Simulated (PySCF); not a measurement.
PySCF input for C2H8GeMg, SMILES C[CH2][Mg][GeH3], PBE/def2-TZVP. The structure is a stationary point at B3LYP-D3(BJ)/def2-SVP. The structure was generated by enumeration; whether it is a known compound was not checked. Other conformers were not sampled.

```python
import numpy as np
from pyscf import gto, scf, dft, lo
from pyscf.data import radii
from pyscf.prop.polarizability import rks as pol

mol = gto.M(
    atom='''
    Mg    0.50360160   -0.56708222   -0.25204634
    C     1.68874372   -1.89185860   -1.39399500
    C     1.58651061   -1.74715499   -2.92262635
    H     1.42614306   -2.92602694   -1.09924735
    H     2.74220811   -1.76747843   -1.07763826
    H     1.88591753   -0.74152639   -3.26633695
    H     0.55766122   -1.91099987   -3.28825375
    H     2.22897752   -2.46669589   -3.46383891
    Ge   -0.95616438    1.06447864    1.14557381
    H    -1.00092760    0.73343616    2.66405163
    H    -0.48850211    2.54598715    1.08401242
    H    -2.44896244    1.10905614    0.71317354
    ''',
    basis='def2-TZVP',
    charge=0,
    spin=0,
    max_memory=1600,
    verbose=4,
)
mf = dft.RKS(mol, xc='pbe').density_fit(auxbasis='def2-universal-jkfit')
mf.grids.level = 3
mf.conv_tol = 1e-10
mf.max_cycle = 100
mf.kernel()
mf.analyze()

dm = mf.make_rdm1()
dma, dmb = (dm[0], dm[1]) if dm.ndim == 3 else (dm / 2, dm / 2)
S, Zs, sl = mol.intor('int1e_ovlp'), mol.atom_charges(), mol.aoslice_by_atom()[:, 2:]
def atom_sum(d, blocks=sl):
    return np.array([d[p0:p1].sum() for p0, p1 in blocks])
pop = {'Mulliken': (atom_sum(np.diag(dma @ S)), atom_sum(np.diag(dmb @ S)))}
for name, c in (('lowdin', lo.orth_ao(mol, 'lowdin', pre_orth_ao=None)), ('meta_lowdin', lo.orth_ao(mol, 'meta_lowdin'))):
    c = S @ c
    pop[name] = (atom_sum(np.diag(c.T @ dma @ c)), atom_sum(np.diag(c.T @ dmb @ c)))
orbo = mf.mo_coeff[:, mf.mo_occ > 0]
c = S @ lo.vec_lowdin(lo.iao.iao(mol, orbo), S)
ref = lo.iao.reference_mol(mol).aoslice_by_atom()[:, 2:]
pop['IAO'] = (atom_sum(np.diag(c.T @ dma @ c), ref), atom_sum(np.diag(c.T @ dmb @ c), ref))
for name, (a, b) in pop.items():
    print(name, 'charges', (Zs - a - b).round(4), 'spin', (a - b).round(4))
PS, RS = (dma + dmb) @ S, (dma - dmb) @ S
mayer = np.array([[(PS[a:b, c:d] * PS[c:d, a:b].T + RS[a:b, c:d] * RS[c:d, a:b].T).sum() for c, d in sl] for a, b in sl])
c = S @ lo.orth_ao(mol, 'lowdin', pre_orth_ao=None)
wa, wb = c.T @ dma @ c, c.T @ dmb @ c
wiberg = np.array([[2 * (wa[a:b, e:f]**2 + wb[a:b, e:f]**2).sum() for e, f in sl] for a, b in sl])
for i in range(mol.natm):
    for j in range(i):
        if max(mayer[i, j], wiberg[i, j]) > 0.1:
            print(f'bond order {mol.atom_symbol(j)}{j + 1}-{mol.atom_symbol(i)}{i + 1}: Mayer {mayer[i, j]:.3f}, Wiberg (Lowdin) {wiberg[i, j]:.3f}')
# multipoles about the centre of nuclear charge
Zn = np.array([gto.charge(mol.atom_pure_symbol(i)) for i in range(mol.natm)])
O = Zn @ mol.atom_coords() / Zn.sum()
R = mol.atom_coords() - O
with mol.with_common_orig(O):
    r, rr = mol.intor('int1e_r'), mol.intor('int1e_rr').reshape(3, 3, mol.nao, mol.nao)
dip = (Zs @ R - np.einsum('xij,ij->x', r, dma + dmb)) * 2.541746473
q2 = np.einsum('a,ax,ay->xy', Zs, R, R) - np.einsum('xyij,ij->xy', rr, dma + dmb)
quad = (1.5 * q2 - 0.5 * np.trace(q2) * np.eye(3)) * 1.3450342
print('dipole / D', dip.round(4), 'traceless quadrupole (Buckingham) / D A', quad.round(4))
# charges fitted to the electrostatic potential on shells of 1.4 to 2.0 van der Waals radii
rv = radii.VDW[Zn]
leb = dft.LebedevGrid.MakeAngularGrid(50)[:, :3]
pts = np.vstack([p for s in (1.4, 1.6, 1.8, 2.0) for i in range(mol.natm) for p in [mol.atom_coord(i) + s * rv[i] * leb]
                 for p in [p[(np.linalg.norm(p[:, None] - mol.atom_coords(), axis=2) >= s * rv - 1e-6).all(1)]]])
A = 1 / np.linalg.norm(pts[:, None] - mol.atom_coords(), axis=2)
V = A @ Zs - np.hstack([np.einsum('gij,ij->g', mol.intor('int1e_grids', grids=p), dma + dmb) for p in np.array_split(pts, 40)])
n = mol.natm
esp = np.linalg.solve(np.block([[A.T @ A, np.ones((n, 1))], [np.ones((1, n)), np.zeros((1, 1))]]), np.r_[A.T @ V, mol.charge])[:n]
print('ESP charges', esp.round(4))
p = pol.Polarizability(mf)
p.max_cycle_cphf = 60
try:
    alpha = p.polarizability()
except RuntimeError as err:
    print('polarisability failed:', err)
```

Log of the run:

```
[...]
MO #113 energy= 1.65435516462775   occ= 0
MO #114 energy= 1.67648394755197   occ= 0
MO #115 energy= 1.71197545437257   occ= 0
MO #116 energy= 1.75637101529656   occ= 0
MO #117 energy= 1.76114346800764   occ= 0
MO #118 energy= 1.76304369167311   occ= 0
MO #119 energy= 1.76753846883945   occ= 0
MO #120 energy= 1.77246003073537   occ= 0
MO #121 energy= 1.79512158641538   occ= 0
MO #122 energy= 1.8062035203013    occ= 0
MO #123 energy= 1.83151436815838   occ= 0
MO #124 energy= 1.83936602656282   occ= 0
MO #125 energy= 1.84239435300222   occ= 0
MO #126 energy= 1.87934023205335   occ= 0
MO #127 energy= 1.93323878688548   occ= 0
MO #128 energy= 1.95095855079846   occ= 0
MO #129 energy= 2.0550740021829    occ= 0
MO #130 energy= 2.07625817123615   occ= 0
MO #131 energy= 2.18786392130886   occ= 0
MO #132 energy= 2.20979209560693   occ= 0
MO #133 energy= 2.257339870995     occ= 0
MO #134 energy= 2.25878935517459   occ= 0
MO #135 energy= 2.26028367567967   occ= 0
MO #136 energy= 2.30577957219364   occ= 0
MO #137 energy= 2.31459417555597   occ= 0
MO #138 energy= 2.33955444595727   occ= 0
MO #139 energy= 2.36670083140204   occ= 0
MO #140 energy= 2.45076536936852   occ= 0
MO #141 energy= 2.48367372397593   occ= 0
MO #142 energy= 2.50148527577644   occ= 0
MO #143 energy= 2.50515813100103   occ= 0
MO #144 energy= 2.53668780495515   occ= 0
MO #145 energy= 2.53978411466556   occ= 0
MO #146 energy= 2.56402636318649   occ= 0
MO #147 energy= 2.62150976444032   occ= 0
MO #148 energy= 2.63499319982345   occ= 0
MO #149 energy= 2.64225591720802   occ= 0
MO #150 energy= 2.6985571668347    occ= 0
MO #151 energy= 2.73179935056961   occ= 0
MO #152 energy= 2.80668564455388   occ= 0
MO #153 energy= 2.82831347002844   occ= 0
MO #154 energy= 2.84131966924774   occ= 0
MO #155 energy= 2.84856508585475   occ= 0
MO #156 energy= 2.95133434622023   occ= 0
MO #157 energy= 3.00328814508913   occ= 0
MO #158 energy= 3.01610326856671   occ= 0
MO #159 energy= 3.0259224421897    occ= 0
MO #160 energy= 3.11370563489597   occ= 0
MO #161 energy= 3.13080083304816   occ= 0
MO #162 energy= 3.15547207224358   occ= 0
MO #163 energy= 3.22241630894235   occ= 0
MO #164 energy= 3.23500932351144   occ= 0
MO #165 energy= 3.32819304643369   occ= 0
MO #166 energy= 3.41842227685283   occ= 0
MO #167 energy= 3.51232921241412   occ= 0
MO #168 energy= 3.61355354287985   occ= 0
MO #169 energy= 3.64529380501515   occ= 0
MO #170 energy= 3.79008452293009   occ= 0
MO #171 energy= 3.82378831246864   occ= 0
MO #172 energy= 3.87273600599131   occ= 0
MO #173 energy= 3.93175354045664   occ= 0
MO #174 energy= 4.09425348263751   occ= 0
MO #175 energy= 4.19502771113832   occ= 0
MO #176 energy= 4.25062664148944   occ= 0
MO #177 energy= 4.25797059207074   occ= 0
MO #178 energy= 4.25995003856184   occ= 0
MO #179 energy= 4.31760617703134   occ= 0
MO #180 energy= 4.39831488796995   occ= 0
MO #181 energy= 4.65828783247163   occ= 0
MO #182 energy= 4.96823208352755   occ= 0
MO #183 energy= 5.33049240830511   occ= 0
MO #184 energy= 6.30360355023074   occ= 0
MO #185 energy= 6.30488928075547   occ= 0
MO #186 energy= 6.35143425481312   occ= 0
MO #187 energy= 6.35591453153488   occ= 0
MO #188 energy= 6.53198730192585   occ= 0
MO #189 energy= 21.9196541640198   occ= 0
MO #190 energy= 21.9895461885571   occ= 0
 ** Mulliken pop on meta-lowdin orthogonal AOs  **
 ** Mulliken pop  **
pop of  0 Mg 1s           1.99998
pop of  0 Mg 2s           1.99959
pop of  0 Mg 3s           0.83019
pop of  0 Mg 4s           0.00616
pop of  0 Mg 5s           0.00022
pop of  0 Mg 2px          1.99968
pop of  0 Mg 2py          1.99969
pop of  0 Mg 2pz          1.99967
pop of  0 Mg 3px          0.00787
pop of  0 Mg 3py          0.00938
pop of  0 Mg 3pz          0.00529
pop of  0 Mg 4px          0.00409
pop of  0 Mg 4py          0.00499
pop of  0 Mg 4pz          0.00424
pop of  0 Mg 5px          0.00262
pop of  0 Mg 5py          0.00313
pop of  0 Mg 5pz          0.00283
pop of  0 Mg 3dxy         0.00018
pop of  0 Mg 3dyz         0.00018
pop of  0 Mg 3dz^2        0.00008
pop of  0 Mg 3dxz         0.00015
pop of  0 Mg 3dx2-y2      0.00011
pop of  0 Mg 4dxy         0.00136
pop of  0 Mg 4dyz         0.00158
pop of  0 Mg 4dz^2        0.00027
pop of  0 Mg 4dxz         0.00127
pop of  0 Mg 4dx2-y2      0.00045
pop of  0 Mg 5dxy         0.00027
pop of  0 Mg 5dyz         0.00028
pop of  0 Mg 5dz^2        0.00042
pop of  0 Mg 5dxz         0.00026
pop of  0 Mg 5dx2-y2      0.00030
pop of  1 C 1s            1.99985
pop of  1 C 2s            1.14792
pop of  1 C 3s            0.00638
pop of  1 C 4s            0.00131
pop of  1 C 5s            0.00025
pop of  1 C 2px           1.21710
pop of  1 C 2py           1.24360
pop of  1 C 2pz           1.08541
pop of  1 C 3px           0.00645
pop of  1 C 3py           0.00796
pop of  1 C 3pz           0.00487
pop of  1 C 4px           0.00029
pop of  1 C 4py           0.00027
pop of  1 C 4pz           0.00064
pop of  1 C 3dxy          0.00032
pop of  1 C 3dyz          0.00085
pop of  1 C 3dz^2         0.00053
pop of  1 C 3dxz          0.00077
pop of  1 C 3dx2-y2       0.00047
pop of  1 C 4dxy          0.00008
pop of  1 C 4dyz          0.00028
pop of  1 C 4dz^2         0.00031
pop of  1 C 4dxz          0.00024
pop of  1 C 4dx2-y2       0.00043
pop of  1 C 4f-3          0.00016
pop of  1 C 4f-2          0.00002
pop of  1 C 4f-1          0.00009
pop of  1 C 4f+0          0.00052
pop of  1 C 4f+1          0.00006
pop of  1 C 4f+2          0.00003
pop of  1 C 4f+3          0.00036
pop of  2 C 1s            1.99985
pop of  2 C 2s            1.03544
pop of  2 C 3s            0.00227
pop of  2 C 4s            0.00088
pop of  2 C 5s            0.00003
pop of  2 C 2px           1.12333
pop of  2 C 2py           1.12414
pop of  2 C 2pz           1.03770
pop of  2 C 3px           0.00138
pop of  2 C 3py           0.00133
pop of  2 C 3pz           0.00199
pop of  2 C 4px           0.00018
pop of  2 C 4py           0.00019
pop of  2 C 4pz           0.00066
pop of  2 C 3dxy          0.00036
pop of  2 C 3dyz          0.00085
pop of  2 C 3dz^2         0.00087
pop of  2 C 3dxz          0.00077
pop of  2 C 3dx2-y2       0.00081
pop of  2 C 4dxy          0.00016
pop of  2 C 4dyz          0.00014
pop of  2 C 4dz^2         0.00010
pop of  2 C 4dxz          0.00014
pop of  2 C 4dx2-y2       0.00012
pop of  2 C 4f-3          0.00025
pop of  2 C 4f-2          0.00009
pop of  2 C 4f-1          0.00009
pop of  2 C 4f+0          0.00083
pop of  2 C 4f+1          0.00006
pop of  2 C 4f+2          0.00003
pop of  2 C 4f+3          0.00055
pop of  3 H 1s            0.89615
pop of  3 H 2s            0.00290
pop of  3 H 3s            0.00202
pop of  3 H 2px           0.00026
pop of  3 H 2py           0.00054
pop of  3 H 2pz           0.00018
pop of  4 H 1s            0.89615
pop of  4 H 2s            0.00290
pop of  4 H 3s            0.00202
pop of  4 H 2px           0.00052
pop of  4 H 2py           0.00027
pop of  4 H 2pz           0.00018
pop of  5 H 1s            0.89149
pop of  5 H 2s            0.00309
pop of  5 H 3s            0.00214
pop of  5 H 2px           0.00015
pop of  5 H 2py           0.00044
pop of  5 H 2pz           0.00016
pop of  6 H 1s            0.89147
pop of  6 H 2s            0.00309
pop of  6 H 3s            0.00214
pop of  6 H 2px           0.00047
pop of  6 H 2py           0.00012
pop of  6 H 2pz           0.00016
pop of  7 H 1s            0.88815
pop of  7 H 2s            0.00359
pop of  7 H 3s            0.00242
pop of  7 H 2px           0.00025
pop of  7 H 2py           0.00030
pop of  7 H 2pz           0.00022
pop of  8 Ge 1s           1.99998
pop of  8 Ge 2s           1.99965
pop of  8 Ge 3s           1.99892
pop of  8 Ge 4s           1.34996
pop of  8 Ge 5s           0.00914
pop of  8 Ge 6s           0.00111
pop of  8 Ge 2px          1.99995
pop of  8 Ge 2py          1.99995
pop of  8 Ge 2pz          1.99995
pop of  8 Ge 3px          1.99982
pop of  8 Ge 3py          1.99982
pop of  8 Ge 3pz          1.99982
pop of  8 Ge 4px          1.01840
pop of  8 Ge 4py          1.04726
pop of  8 Ge 4pz          1.00903
pop of  8 Ge 5px          0.00422
pop of  8 Ge 5py          0.00440
pop of  8 Ge 5pz          0.00426
pop of  8 Ge 6px          0.00014
pop of  8 Ge 6py          0.00015
pop of  8 Ge 6pz          0.00014
pop of  8 Ge 3dxy         1.99892
pop of  8 Ge 3dyz         1.99897
pop of  8 Ge 3dz^2        1.99844
pop of  8 Ge 3dxz         1.99894
pop of  8 Ge 3dx2-y2      1.99850
pop of  8 Ge 4dxy         0.00236
pop of  8 Ge 4dyz         0.00216
pop of  8 Ge 4dz^2        0.00212
pop of  8 Ge 4dxz         0.00203
pop of  8 Ge 4dx2-y2      0.00188
pop of  8 Ge 5dxy         0.00260
pop of  8 Ge 5dyz         0.00252
pop of  8 Ge 5dz^2        0.00036
pop of  8 Ge 5dxz         0.00212
pop of  8 Ge 5dx2-y2      0.00033
pop of  8 Ge 6dxy         0.00067
pop of  8 Ge 6dyz         0.00065
pop of  8 Ge 6dz^2        0.00064
pop of  8 Ge 6dxz         0.00057
pop of  8 Ge 6dx2-y2      0.00068
pop of  8 Ge 4f-3         0.00010
pop of  8 Ge 4f-2         0.00027
pop of  8 Ge 4f-1         0.00027
pop of  8 Ge 4f+0         0.00047
pop of  8 Ge 4f+1         0.00003
pop of  8 Ge 4f+2         0.00006
pop of  8 Ge 4f+3         0.00046
pop of  9 H 1s            1.02669
pop of  9 H 2s            0.00232
pop of  9 H 3s            0.00033
pop of  9 H 2px           0.00005
pop of  9 H 2py           0.00009
pop of  9 H 2pz           0.00139
pop of  10 H 1s           1.02672
pop of  10 H 2s           0.00231
pop of  10 H 3s           0.00033
pop of  10 H 2px          0.00015
pop of  10 H 2py          0.00134
pop of  10 H 2pz          0.00005
pop of  11 H 1s           1.02671
pop of  11 H 2s           0.00231
pop of  11 H 3s           0.00033
pop of  11 H 2px          0.00135
pop of  11 H 2py          0.00005
pop of  11 H 2pz          0.00013
 [note: PySCF takes these on meta-Lowdin orbitals]
 ** Mulliken atomic charges  **
charge of    0Mg =      1.11320
charge of    1C =     -0.72783
charge of    2C =     -0.33561
charge of    3H =      0.09795
charge of    4H =      0.09795
charge of    5H =      0.10254
charge of    6H =      0.10256
charge of    7H =      0.10507
charge of    8Ge =     -0.46318
charge of    9H =     -0.03087
charge of   10H =     -0.03089
charge of   11H =     -0.03088
Dipole moment(X, Y, Z, Debye):  0.86572, -0.97078, -0.65319
Mulliken charges [ 0.5683 -0.526  -0.3636  0.1288  0.1289  0.1145  0.1146  0.1147 -0.2434
 -0.0127 -0.0121 -0.012 ] spin [0. 0. 0. 0. 0. 0. 0. 0. 0. 0. 0. 0.]
lowdin charges [ 0.3203 -0.5392 -0.3649  0.1356  0.1356  0.1206  0.1206  0.1123  0.0836
 -0.0415 -0.0415 -0.0414] spin [0. 0. 0. 0. 0. 0. 0. 0. 0. 0. 0. 0.]
meta_lowdin charges [ 1.1132 -0.7278 -0.3356  0.0979  0.0979  0.1025  0.1026  0.1051 -0.4632
 -0.0309 -0.0309 -0.0309] spin [0. 0. 0. 0. 0. 0. 0. 0. 0. 0. 0. 0.]
IAO charges [ 1.221  -0.8365 -0.4199  0.1245  0.1245  0.1304  0.1304  0.1315 -0.4404
 -0.0552 -0.0552 -0.0552] spin [0. 0. 0. 0. 0. 0. 0. 0. 0. 0. 0. 0.]
bond order Mg1-C2: Mayer 0.762, Wiberg (Lowdin) 0.880
bond order Mg1-C3: Mayer 0.019, Wiberg (Lowdin) 0.149
bond order C2-C3: Mayer 0.994, Wiberg (Lowdin) 1.387
bond order C2-H4: Mayer 0.937, Wiberg (Lowdin) 0.870
bond order C2-H5: Mayer 0.937, Wiberg (Lowdin) 0.870
bond order C3-H6: Mayer 0.968, Wiberg (Lowdin) 0.904
bond order C3-H7: Mayer 0.968, Wiberg (Lowdin) 0.904
bond order C3-H8: Mayer 0.960, Wiberg (Lowdin) 0.910
bond order Mg1-Ge9: Mayer 0.759, Wiberg (Lowdin) 1.129
bond order Ge9-H10: Mayer 0.938, Wiberg (Lowdin) 0.940
bond order Ge9-H11: Mayer 0.937, Wiberg (Lowdin) 0.940
bond order Ge9-H12: Mayer 0.938, Wiberg (Lowdin) 0.939
dipole / D [ 0.8657 -0.9708 -0.6532] traceless quadrupole (Buckingham) / D A [[ 1.1589  6.2548  5.9087]
 [ 6.2548 -0.2154 -6.5657]
 [ 5.9087 -6.5657 -0.9436]]
ESP charges [ 5.670e-01 -1.909e-01 -4.790e-02 -9.600e-03 -1.050e-02  1.000e-04
 -1.000e-04  1.760e-02 -3.118e-01 -7.500e-03 -3.600e-03 -2.700e-03]
Isotropic polarizability 100.492403704
Polarizability anisotropy 8.65022749686
```

The run converged.

Cost: very roughly 110 core-seconds.
